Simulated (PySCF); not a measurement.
Gas-phase reaction: 2 CH₃SiHCl₂ + 2 C₂H₃Cl + 3 CH₃ ⇌ 2 SiHCl₃ + 3 C₃H₇ (i-propyl)

Method: PySCF energies plus ideal-gas RRHO corrections (1 bar). † marks an energy on the PBE0/def2-TZVP geometry and frequencies. MP2 freezes the core. Open shells (unrestricted): CH₃ (multiplicity 2), C₃H₇ (i-propyl) (multiplicity 2); the rest are closed-shell singlets. MP2 isn't extrapolated to the basis-set limit.

ωB97X-V/def2-TZVP† gives ΔH°(298 K) = -454 kJ.

### Question
What do BLYP/def2-TZVP†, ωB97M-V/def2-TZVP†, MP2/def2-TZVPP† give?

### Answer
BLYP/def2-TZVP†: -371 kJ; ωB97M-V/def2-TZVP†: -435 kJ; MP2/def2-TZVPP†: -420 kJ. For scale, ΔH°(298 K) is -454 kJ at this level, -435 kJ at ωB97M-V/def2-TZVP†, and runs from -590 to -371 kJ over the 19 levels computed.
